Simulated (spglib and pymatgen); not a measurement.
Total pair distribution g(r) of the ideal crystal, all pairs weighted alike, broadened by a Gaussian of σ = 0.08 Å:

```
r (Å) | g(r)
      0.6 |  0.00
      0.7 |  0.01
      0.8 | ### 0.19
      0.9 | #################### 1.33
      1.0 | ############################## 2.03
      1.1 | ########## 0.67
      1.2 | # 0.05
      1.3 | ## 0.13
      1.4 | ############### 1.04
      1.5 | ############################## 2.00
      1.6 | ################## 1.23
      1.7 | ######## 0.57
      1.8 | #### 0.29
      1.9 | #### 0.25
      2.0 | #### 0.28
      2.1 | ######## 0.53
      2.2 | ######### 0.60
      2.3 | ####### 0.48
      2.4 | ############### 1.04
      2.5 | ################ 1.06
      2.6 | ############## 0.91
      2.7 | ################ 1.06
      2.8 | ################## 1.21
      2.9 | ################### 1.29
      3.0 | ################### 1.30
      3.1 | ################## 1.18
      3.2 | ############## 0.93
      3.3 | ############# 0.89
      3.4 | ################# 1.12
      3.5 | ################# 1.12
      3.6 | ############### 0.99
      3.7 | ############### 0.99
      3.8 | ############## 0.91
      3.9 | ############ 0.83
      4.0 | ############# 0.90
      4.1 | ############## 0.95
      4.2 | ############### 1.02
      4.3 | ################## 1.19
      4.4 | ################## 1.20
      4.5 | ################ 1.09
      4.6 | ################ 1.09
      4.7 | ############## 0.97
      4.8 | ############ 0.81
      4.9 | ############ 0.84
      5.0 | ############ 0.81
      5.1 | ############ 0.83
      5.2 | ############## 0.92
      5.3 | ############### 1.01
      5.4 | ################## 1.24
      5.5 | ################### 1.30
      5.6 | ################ 1.10
      5.7 | ############## 0.93
      5.8 | ############ 0.82
      5.9 | ############# 0.86
      6.0 | ############## 0.92
```

Task: To which candidate does the pair distribution belong?
A. K2TeH6SO10, P-1 (No. 2), a = 6.3627 Å, b = 6.6993 Å, c = 13.4122 Å, α = 102.31°, β = 90.51°, γ = 117.12°
B. KFe2H(SeO3)4, P2 (No. 3), a = 10.2110 Å, b = 5.3710 Å, c = 10.7857 Å, α = γ = 90.00°, β = 96.77°
C. K2FeH4(SO5)2, P-1 (No. 2), a = 6.5720 Å, b = 7.4655 Å, c = 10.7997 Å, α = 72.90°, β = 73.87°, γ = 69.76°

Result: C, K2FeH4(SO5)2, P-1 (No. 2), a = 6.5720 Å, b = 7.4655 Å, c = 10.7997 Å, α = 72.90°, β = 73.87°, γ = 69.76°

Other candidates: K2TeH6SO10, DFT-relaxed, Materials Project mp-1211923; KFe2H(SeO3)4, DFT-relaxed, Materials Project mp-735586.

Coordinates from mp-697221 of the Materials Project (computed, not measured). (spglib and pymatgen; tolerance 0.01 Å.)
